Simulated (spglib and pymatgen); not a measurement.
**Be4AlNi in F-43m**

Space group F-43m (No. 216); a = 5.9987 Å, b = 5.9987 Å, c = 5.9987 Å, α = 90.00°, β = 90.00°, γ = 90.00°

| atom | site | symmetry | x | y | z |
|---|---|---|---|---|---|
| Be | 16e | .3m | 0.3736 | 0.3736 | 0.3736 |
| Al | 4d | -43m | 0.7500 | 0.7500 | 0.7500 |
| Ni | 4a | -43m | 0.0000 | 0.0000 | 0.0000 |

Q: Do the factor-group analysis of the Γ-point phonons.

A: Point group -43m, 6 atoms in the primitive cell, 18 modes. Γ = A1 + E + T1 + 4T2. Acoustic: T2. IR active: 3T2. Raman active: A1 + E + 3T2. Silent: T1. (Labels as in phonopy's character tables, standard setting.)

Structure: Materials Project mp-1227279, relaxed with DFT. By spglib and pymatgen, symprec 0.01 Å.
